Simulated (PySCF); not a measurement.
Gas-phase reaction: 2 SiH₂F + SiF₂ = 3 SiHF + HF

Computed with PySCF (xtb for GFN2) and rigid-rotor harmonic-oscillator thermochemistry at 1 bar. † marks an energy on the PBE0/def2-TZVP geometry and frequencies; other levels use their own. MP2 freezes the core. 6-31G* has spherical d functions here. Open shells (unrestricted): SiH₂F (multiplicity 2); the rest are closed-shell singlets. GFN2 has no spin-polarisation term. B3LYP is the form with VWN-RPA correlation. SiH₂F, SiHF: computed as isolated molecules; such fragments, hydroxides, amides, oligomers or adducts are transient or little studied in the gas. MP2 isn't extrapolated to the basis-set limit; its ΔH°(298 K) is 275.8 kJ in def2-SVP and 286.3 kJ in def2-TZVPP. The harmonic model lacks anharmonicity and excited electronic states, which grow with temperature; levels with a mode under 35 cm⁻¹ are left out.

| level | ΔE electronic, kJ | ΔH°(298 K), kJ | ΔS°(298 K), J/K | ΔG°(1200 K), kJ |
|---|---|---|---|---|
| B3LYP/def2-TZVP† | 274 | 267 | 134 | 106 |
| GFN2-xTB | 236 | 230 | 130 | 77 |
| HF/6-31G* | 346 | 338 | 135 | 174 |
| MP2/def2-SVP† | 282 | 276 | 134 | 114 |
| PBE/def2-SVP | 286 | 280 | 133 | 119 |
| PBE0/def2-SVP† | 290 | 283 | 134 | 122 |
| LDA/def2-TZVP† | 301 | 295 | 134 | 133 |
| ωB97M-V/def2-TZVP† | 253 | 246 | 134 | 85 |
ΔH° is lowest at GFN2-xTB and highest at HF/6-31G*. No reference value is set beside these.
